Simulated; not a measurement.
Input:

Input for the program:
```yaml
crystal:
  periodic: [false, false, false]
  atoms:
    - {symbol: C, position_ang: [2.57584917, 0.08599120, -0.26287222]}
    - {symbol: C, position_ang: [1.25452401, 0.74798419, -0.38534816]}
    - {symbol: C, position_ang: [0.06742761, -0.18655414, -0.13070489]}
    - {symbol: C, position_ang: [-1.27206353, 0.52241310, -0.31579495]}
    - {symbol: C, position_ang: [-2.47308309, -0.40557879, -0.16867567]}
    - {symbol: O, position_ang: [0.16310535, -0.79884704, 1.15751809]}
    - {symbol: H, position_ang: [2.69683397, -0.76596817, 0.39045632]}
    - {symbol: H, position_ang: [3.45278281, 0.50938304, -0.73186918]}
    - {symbol: H, position_ang: [1.14575198, 1.20739824, -1.37375926]}
    - {symbol: H, position_ang: [1.17417493, 1.58900655, 0.32798337]}
    - {symbol: H, position_ang: [0.12654726, -1.02709307, -0.82794446]}
    - {symbol: H, position_ang: [-1.33613303, 1.33924337, 0.41368004]}
    - {symbol: H, position_ang: [-1.28268869, 0.99417315, -1.30303106]}
    - {symbol: H, position_ang: [-2.47031664, -0.89344270, 0.80606860]}
    - {symbol: H, position_ang: [-3.41044684, 0.14283004, -0.27531141]}
    - {symbol: H, position_ang: [-2.45541012, -1.18855513, -0.93040743]}
    - {symbol: H, position_ang: [0.13813667, -0.10173213, 1.82436504]}
basis:
  gaussian:
    orbitals: def2-TZVP
hamiltonian:
  xc: b3lyp
  dispersion: d3bj
magnetization: {spin_polarized: true, initial_magnetization: 1}
phonons: {temperatures: {t_min: 298.15, t_max: 298.15, t_step: 100}}
```

Q: Which total energy does the run end on?

A: -272.44782 Eh (B3LYP-D3(BJ)/def2-TZVP). The basis has 252 functions.

It need not be the lowest isomer of its formula.
